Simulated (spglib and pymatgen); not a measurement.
## Yb₂MgSe₄ structure problem

This cell was written in a non-standard basis with a shifted origin.

```
Yb2MgSe4
1.0
   -5.87756   -11.75511    -5.87756
    0.00000     5.87756     5.87756
    0.00000     5.87756    -5.87756
Mg Se Yb
2 8 4
Direct
  0.65244   0.20777   0.13024
  0.15244   0.45777   0.38024
  0.90690   0.58946   0.51193
  0.89798   0.07608   0.50747
  0.40690   0.09392   0.50747
  0.89798   0.07608   0.99855
  0.40690   0.58500   0.50747
  0.39798   0.08054   0.00301
  0.90690   0.58946   0.00301
  0.39798   0.57162   0.00301
  0.40244   0.33277   0.25524
  0.40244   0.33277   0.75524
  0.90244   0.33277   0.75524
  0.90244   0.83277   0.75524
```

### Question
Reduce this cell to its standard setting and name the space group.

### Answer
Cubic, point group m-3m, Pearson symbol cF56, spinel structure; the primitive cell holds 14 atoms. Sites, in one of the equivalent choices of origin:

Space group Fd-3m, origin choice 1 (No. 227); a = b = c = 11.7551 Å, α = β = γ = 90.00°

```tsv
atom	site	symmetry	x	y	z
Yb	16c	.-3m	0.1250	0.1250	0.1250
Mg	8b	-43m	0.5000	0.5000	0.5000
Se	32e	.3m	0.3728	0.3728	0.3728
```

The structure is the DFT-relaxed one (GGA, GGA+U or r2SCAN) of Materials Project entry mp-15804. Analysis: spglib and pymatgen, 0.01 Å.
